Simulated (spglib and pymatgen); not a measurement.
## Na₃Ni₂SbO₆ in C2/m

Space group C2/m (No. 12); a = 5.3662 Å, b = 9.2905 Å, c = 5.6839 Å, α = 90.00°, β = 108.28°, γ = 90.00°

```tsv
atom	site	symmetry	x	y	z
Na	2c	2/m	0.5000	0.5000	0.5000
Na	4h	2	0.5000	0.1747	0.5000
Ni	4g	2	0.0000	0.1662	0.0000
Sb	2b	2/m	0.0000	0.5000	0.0000
O	4i	m	0.2502	0.0000	0.2043
O	8j	1	0.2271	0.3407	0.2044
```

Question: How many optical modes are there at Γ, of which symmetry, and which show in IR and Raman spectra?

Answer: Point group 2/m, 12 atoms in the primitive cell, 36 modes. Γ = 7Ag + 8Bg + 8Au + 13Bu. Acoustic: Au + 2Bu. IR active: 7Au + 11Bu. Raman active: 7Ag + 8Bg. Silent: none. (Labels as in phonopy's character tables, standard setting.)

Structure: Materials Project mp-971678, relaxed with DFT. (spglib and pymatgen; tolerance 0.01 Å.)
